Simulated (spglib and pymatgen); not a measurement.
## Tl₂Hg₂PdCl₈ structure problem

This cell was written in a non-standard basis with a shifted origin.

```
Tl2Hg2PdCl8
1.0
    0.60575    -4.27985    -5.19688
   -5.91654     0.39785     3.64213
   -7.18704     5.23628    -5.59873
Cl Hg Pd Tl
8 2 1 2
Direct
  0.46414   0.63102   0.79331
  0.79782   0.71967   0.42095
  0.18788   0.08776   0.60357
  0.51470   0.23279   0.16907
  0.84838   0.32144   0.79671
  0.12464   0.86470   0.98645
  0.79782   0.24841   0.42095
  0.51470   0.70405   0.16907
  0.52395   0.20995   0.69526
  0.78857   0.74251   0.89476
  0.65626   0.47623   0.29501
  0.02119   0.23780   0.13680
  0.29133   0.71466   0.45322
```

What is the symmetry of this crystal? Give space group, standard cell and sites.

Monoclinic, point group 2/m, Pearson symbol mS26; the primitive cell holds 13 atoms. Sites, in one of the equivalent choices of origin:

Space group C2/m (No. 12); a = 11.5904 Å, b = 6.9591 Å, c = 10.1497 Å, α = γ = 90.00°, β = 109.00°

```csv
atom,site,symmetry,x,y,z
Tl,4i,m,0.3966,0.0000,0.1582
Hg,4i,m,0.1340,0.0000,0.4002
Pd,2a,2/m,0.0000,0.0000,0.0000
Cl,8j,1,0.1338,0.2356,0.1259
Cl,4i,m,0.3469,0.0000,0.5017
Cl,4i,m,0.0799,0.0000,0.6914
```

Coordinates from mp-569675 of the Materials Project (computed, not measured). (spglib and pymatgen; tolerance 0.01 Å.)
